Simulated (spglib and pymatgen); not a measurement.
# Ta$_{5}$Ge$_{3}$B in P6₃/mcm

Space group P6₃/mcm (No. 193); a = 7.686 Å, b = 7.686 Å, c = 5.340 Å, α = 90.00°, β = 90.00°, γ = 120.00°

```json
[
 {"atom": "Ta", "site": "4d", "symmetry": "3.2", "x": "0.3333", "y": "0.6667", "z": "0.0000"},
 {"atom": "Ta", "site": "6g", "symmetry": "m2m", "x": "0.2436", "y": "0.2436", "z": "0.7500"},
 {"atom": "Ge", "site": "6g", "symmetry": "m2m", "x": "0.4014", "y": "0.4014", "z": "0.2500"},
 {"atom": "B", "site": "2b", "symmetry": "-3.m", "x": "0.0000", "y": "0.0000", "z": "0.0000"}
]
```

Task: Decompose the zone-centre vibrations into irreducible representations and say which are IR or Raman active.

Result: Point group 6/mmm, 18 atoms in the primitive cell, 54 modes. Γ = 2A1g + 3A2g + B1g + 2B2g + 3E1g + 5E2g + 4A2u + 4B1u + 2B2u + 6E1u + 4E2u. Acoustic: A2u + E1u. IR active: 3A2u + 5E1u. Raman active: 2A1g + 3E1g + 5E2g. Silent: 3A2g + B1g + 2B2g + 4B1u + 2B2u + 4E2u. (Labels as in phonopy's character tables, standard setting.)

The structure is the DFT-relaxed one (GGA, GGA+U or r2SCAN) of Materials Project entry mp-1189895. Worked out with spglib and pymatgen to 0.01 Å.
